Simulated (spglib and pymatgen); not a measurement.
Space group P-1 (No. 2); a = 5.2765 Å, b = 7.4126 Å, c = 7.5259 Å, α = 81.48°, β = 88.22°, γ = 89.68°

| atom | site | symmetry | x | y | z |
|---|---|---|---|---|---|
| Tm | 2i | 1 | 0.7358 | 0.6155 | 0.1333 |
| Tm | 2i | 1 | 0.7843 | 0.1114 | 0.1546 |
| Sb | 2i | 1 | 0.2379 | 0.8067 | 0.3357 |
| Sb | 2i | 1 | 0.2746 | 0.3094 | 0.3358 |
| O | 2i | 1 | 0.0896 | 0.3115 | 0.5674 |
| O | 2i | 1 | 0.3949 | 0.5619 | 0.3265 |
| O | 2i | 1 | 0.1223 | 0.0629 | 0.3300 |
| O | 2i | 1 | 0.5995 | 0.1929 | 0.4304 |
| O | 2i | 1 | 0.0385 | 0.8256 | 0.1118 |
| O | 2i | 1 | 0.4888 | 0.3228 | 0.1095 |
| O | 2i | 1 | 0.4668 | 0.1186 | 0.8149 |
| O | 2i | 1 | 0.0023 | 0.3846 | 0.1708 |

Expand the sites to the full conventional cell.

24 atoms, in fractional coordinates:

```json
[
 {"atom": "Tm", "x": "0.2642", "y": "0.3845", "z": "0.8667"},
 {"atom": "Tm", "x": "0.7358", "y": "0.6155", "z": "0.1333"},
 {"atom": "Tm", "x": "0.2157", "y": "0.8886", "z": "0.8454"},
 {"atom": "Tm", "x": "0.7843", "y": "0.1114", "z": "0.1546"},
 {"atom": "Sb", "x": "0.2379", "y": "0.8067", "z": "0.3357"},
 {"atom": "Sb", "x": "0.7621", "y": "0.1933", "z": "0.6643"},
 {"atom": "Sb", "x": "0.2746", "y": "0.3094", "z": "0.3358"},
 {"atom": "Sb", "x": "0.7254", "y": "0.6906", "z": "0.6642"},
 {"atom": "O", "x": "0.0896", "y": "0.3115", "z": "0.5674"},
 {"atom": "O", "x": "0.9104", "y": "0.6885", "z": "0.4326"},
 {"atom": "O", "x": "0.3949", "y": "0.5619", "z": "0.3265"},
 {"atom": "O", "x": "0.6051", "y": "0.4381", "z": "0.6735"},
 {"atom": "O", "x": "0.1223", "y": "0.0629", "z": "0.3300"},
 {"atom": "O", "x": "0.8777", "y": "0.9371", "z": "0.6700"},
 {"atom": "O", "x": "0.4005", "y": "0.8071", "z": "0.5696"},
 {"atom": "O", "x": "0.5995", "y": "0.1929", "z": "0.4304"},
 {"atom": "O", "x": "0.0385", "y": "0.8256", "z": "0.1118"},
 {"atom": "O", "x": "0.9615", "y": "0.1744", "z": "0.8882"},
 {"atom": "O", "x": "0.4888", "y": "0.3228", "z": "0.1095"},
 {"atom": "O", "x": "0.5112", "y": "0.6772", "z": "0.8905"},
 {"atom": "O", "x": "0.4668", "y": "0.1186", "z": "0.8149"},
 {"atom": "O", "x": "0.5332", "y": "0.8814", "z": "0.1851"},
 {"atom": "O", "x": "0.0023", "y": "0.3846", "z": "0.1708"},
 {"atom": "O", "x": "0.9977", "y": "0.6154", "z": "0.8292"}
]
```

The structure is the DFT-relaxed one (GGA, GGA+U or r2SCAN) of Materials Project entry mp-1207831. Worked out with spglib and pymatgen to 0.01 Å.
